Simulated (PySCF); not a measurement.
PySCF input (CCSD(T)/cc-pVDZ):

```python
from pyscf import gto, scf, mp, cc as ccmod

mol = gto.M(
    atom='''
    Si   -1.11901069   -0.04750301   -0.00875734
    Si    1.11901069    0.04750301    0.00875734
    H    -1.90581673    1.18910976   -0.10200097
    H    -1.79955138   -1.34640597    0.07300289
    H     1.90581673   -1.18910976    0.10200097
    H     1.79955138    1.34640597   -0.07300289
    ''',
    basis='cc-pvdz',
    charge=1,
    spin=1,
    verbose=4,
)

mf = scf.UHF(mol)
mf.conv_tol = 1e-10
mf.max_cycle = 100
mf.kernel()
mo, _, stable, _ = mf.stability(return_status=True)
if not stable:
    mf.kernel(mf.make_rdm1(mo, mf.mo_occ))
mp2 = mp.MP2(mf, frozen=10).run()
cc = ccmod.CCSD(mf, frozen=10)
cc.max_cycle = 100
cc.kernel()
et = cc.ccsd_t()
print(f'E(CCSD(T)) = {cc.e_tot + et:.9f}')
```

End of the output:

```
Extra cycle  E= -579.868066432195  delta_E= -1.93e-12  |g|= 6.69e-07  |ddm|= 1.8e-06
converged SCF energy = -579.868066432195  <S^2> = 0.75794216  2S+1 = 2.0079265
uhf_internal: lowest eigs of H = [0.1627558  0.28436109 0.29486997]
<class 'pyscf.scf.uhf.UHF'> wavefunction is stable in the internal stability analysis

******** <class 'pyscf.mp.ump2.UMP2'> ********
nocc = (np.int64(6), np.int64(5)), nmo = (46, 46)
frozen orbitals 10
E(UMP2) = -580.031876605262  E_corr = -0.163810173066678
E(SCS-UMP2) = -580.043705275848  E_corr = -0.175638843652752
E_corr(same-spin) = -0.0241538815699163
E_corr(oppo-spin) = -0.139656291496761

******** <class 'pyscf.cc.uccsd.UCCSD'> ********
CC2 = 0
CCSD nocc = (np.int64(6), np.int64(5)), nmo = (46, 46)
frozen orbitals 10
max_cycle = 100
direct = 0
conv_tol = 1e-07
conv_tol_normt = 1e-06
diis_space = 6
diis_start_cycle = 0
diis_start_energy_diff = 1e+09
Init t2, MP2 energy = -0.163810173049618
Init E_corr(UCCSD) = -0.163810173050084
cycle = 1  E_corr(UCCSD) = -0.194341465033057  dE = -0.030531292  norm(t1,t2) = 0.0701738
cycle = 2  E_corr(UCCSD) = -0.20211303150051  dE = -0.00777156647  norm(t1,t2) = 0.0251172
cycle = 3  E_corr(UCCSD) = -0.206043676118488  dE = -0.00393064462  norm(t1,t2) = 0.01093
cycle = 4  E_corr(UCCSD) = -0.20593777947785  dE = 0.000105896641  norm(t1,t2) = 0.00196309
cycle = 5  E_corr(UCCSD) = -0.20590041603503  dE = 3.73634428e-05  norm(t1,t2) = 0.000640401
cycle = 6  E_corr(UCCSD) = -0.205907781546822  dE = -7.36551179e-06  norm(t1,t2) = 0.000226511
cycle = 7  E_corr(UCCSD) = -0.205908542686164  dE = -7.61139341e-07  norm(t1,t2) = 7.08819e-05
cycle = 8  E_corr(UCCSD) = -0.2059089715232  dE = -4.28837036e-07  norm(t1,t2) = 2.79163e-05
cycle = 9  E_corr(UCCSD) = -0.205909047952236  dE = -7.64290363e-08  norm(t1,t2) = 9.90879e-06
cycle = 10  E_corr(UCCSD) = -0.205908981050358  dE = 6.69018779e-08  norm(t1,t2) = 2.2768e-06
cycle = 11  E_corr(UCCSD) = -0.205908910716995  dE = 7.0333363e-08  norm(t1,t2) = 7.81663e-07
UCCSD converged
E(UCCSD) = -580.0739753429119  E_corr = -0.2059089107169949
UCCSD(T) correction = -0.00542451303370187
E(CCSD(T)) = -580.079399856
```
